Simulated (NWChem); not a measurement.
```tsv
	SMILES	formula	geometry optimised at
A	[Se](S)C	CH4SSe	PBE0/def2-SVP
B	C=CC[SiH2]F	C3H7FSi	PBE0/def2-SVP
C	[Br][SnH3]	SnH3Br	PBE0/def2-SVP
D	[S]=[Cr]([NH2])(=[O])[Cl]	CrNH2SOCl	PBE0/def2-SVP
```

Rank by dipole moment, lowest first, as NWChem gives it at PBE/def2-SVP; def2 core potentials past Kr. Flexible species stand in one conformer each, which need not be the lowest.

B (1.32 D), A (1.67 D), C (2.23 D), D (3.68 D)
